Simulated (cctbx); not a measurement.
## From intensities to atoms

Cell a = 13.3120 Å, b = 13.3120 Å, c = 5.9200 Å, α = 90.00°, β = 90.00°, γ = 120.00°; space group R-3 (no. 148); content Au3 Eu18 Cu21.

The data are simulated with cctbx, not measured: Mo Kα, λ = 0.71073 Å, to d = 0.77 Å, 80 % of the full sphere, strongest reflection 70000 counts, noise from counting, a 2 % proportional error and a noise floor of 15 counts (s.d.); no absorption.

1 earlier start (other random phases, and plain and normalised amplitudes in turn) led nowhere (symmetry correlation 0.87).

Charge flipping in P1 on plain amplitudes to 0.8 Å, δ = 0.9 σ, 10 % of the reflections treated as weak, 300 cycles:

```text
cycle      R  skewness
    0  0.598     0.39
   25  0.414     3.11
   50  0.249     5.77
   75  0.234     5.58
  100  0.222     5.45
  125  0.231     5.50
  150  0.232     5.50
  175  0.226     5.49
  200  0.234     5.40
  225  0.232     5.49
  250  0.223     5.48
  275  0.231     5.47
origin shift          correlation  skewness
 0.279  0.482  0.176      0.889      2.51
 0.161  0.855  0.136      0.906      2.86
 0.324  0.074  0.015      0.891      2.02
 0.122  0.033  0.407      0.887      2.34
taken: symmetry correlation 0.906, skewness 2.86
peak      x       y       z  mult  height/sigma
Q1    0.0000  0.0000  0.0000    3     14.2
Q2    0.0441  0.8187  0.2267   18      9.7
Q3    0.0585  0.5889  0.3588   18      3.7
Q4    0.0165  0.8136  0.5326   18      3.0
Q5    0.0000  0.0000  0.5000    3      2.8
Q6    0.0129  0.7486  0.1015   18      2.7
Q7    0.0236  0.2204  0.0227   18      2.6
Q8    0.1015  0.8809  0.5119   18      2.3
Q9    0.0741  0.5875  0.6728   18      2.3
```

The origin is taken among those within 0.04 of the best correlation, by the skewness of the map.

It took 0.81 s on 1 thread of Arm Neoverse N1, with other jobs on the host, peak memory 0.08 GiB.

**Question.** Which peaks are atoms, and which elements?

Heights go roughly as Z and multiplicities must add up to the content. First model: Q1 = Au1 (3 in the cell, height 14.2), Q2 = Eu1 (18 in the cell, height 9.7), Q3 = Cu1 (18 in the cell, height 3.7) and Q5 = Cu2 (3 in the cell, height 2.8). Against the true structure, Q1 is Au, Q2 is Eu, Q3 is Cu and Q5 is Cu; the other peaks are not atoms.

Least squares on F², isotropic:

```text
Rint 0.020, 468 unique reflections to 0.77 A
cycle     R1     wR2    GooF  max shift (A)
   1  0.5754  0.8493  47.092   0.38523
   3  0.0219  0.0506   2.803   0.00000
final R1 0.0219 wR2 0.0506 GooF 2.803  parameters 10  data/parameter 46.8
atom        x        y        z      Ueq    occ   su(xyz)  su(Uiso or U11)
Au1    0.00000  0.00000  0.00000   0.0155  1.000  0.00000  0.0002
Eu1    0.04631  0.83254  0.23860   0.0160  1.000  0.00006  0.0001
Cu1    0.05537  0.61279  0.38682   0.0226  1.000  0.00018  0.0002
Cu2    0.00000  0.00000  0.50000   0.0212  1.000  0.00000  0.0005
difference map: max 2.52 min -2.65 rms 0.32
Q1    0.0380  0.6169  0.3167   18    2.87  0.49 A from Cu1
Q2    0.0612  0.7982  0.7917   18    2.48  0.50 A from Cu1
Q3    0.0000  0.0000  0.0561    6    1.38  0.33 A from Au1
Q4    0.0733  0.8570  0.3020   18    1.34  0.51 A from Eu1
Q5    0.0566  0.8039  0.2584   18    1.28  0.48 A from Eu1
```

Anisotropic refinement:

```text
Rint 0.020, 468 unique reflections to 0.77 A
cycle     R1     wR2    GooF  max shift (A)
   1  0.0219  0.0506   2.841   0.00073
   2  0.0079  0.0167   0.940   0.00000
final R1 0.0079 wR2 0.0167 GooF 0.940  parameters 22  data/parameter 21.3
atom        x        y        z      Ueq    occ   su(xyz)  su(Uiso or U11)
Au1    0.00000  0.00000  0.00000   0.0156  1.000  0.00000  0.0001
Eu1    0.04633  0.83256  0.23860   0.0160  1.000  0.00002  0.0001
Cu1    0.05533  0.61275  0.38674   0.0225  1.000  0.00006  0.0002
Cu2    0.00000  0.00000  0.50000   0.0213  1.000  0.00000  0.0003
difference map: max 0.52 min -0.55 rms 0.14
Q1    0.0569  0.4920  0.2379   18    0.55  1.84 A from Cu1
Q2    0.0274  0.0848  0.4037   18    0.52  1.15 A from Cu2
Q3    0.0067  0.3036  0.5178   18    0.46  1.70 A from Cu1
Q4    0.0994  0.2313  0.7424   18    0.44  1.46 A from Cu1
Q5    0.0508  0.1015  0.8566   18    0.42  1.45 A from Au1
Q6    0.0662  0.1756  0.2207   18    0.41  1.18 A from Eu1
```

**Reading.** The refinement ends at R1 = 0.0079, wR2 = 0.0167, GooF = 0.94, with difference density between -0.55 and 0.52 e/Å³. Every site matches the true model in element, within 0.001 Å r.m.s., up to an allowed shift of origin.

True model:

| atom | mult. | x | y | z | Ueq (Å²) |
| --- | --- | --- | --- | --- | --- |
| Au1 | 3 | 0 | 0 | 0 | 0.0156 |
| Eu1 | 18 | 0.1659 | 0.4529 | 0.4281 | 0.0161 |
| Cu1 | 3 | 0 | 0 | 1/2 | 0.0214 |
| Cu2 | 18 | 0.7206 | 0.1093 | 0.0534 | 0.0225 |

This is a model crystal, built by substitution and not relaxed, with assumed displacement parameters.

[Middle refinement cycles are left out of these outputs.]

[Logs are printed without paths, hosts, clocks, repeated set-up lines and the standing remarks that a program may print on its own settings, such as how far it seeks lower states.]
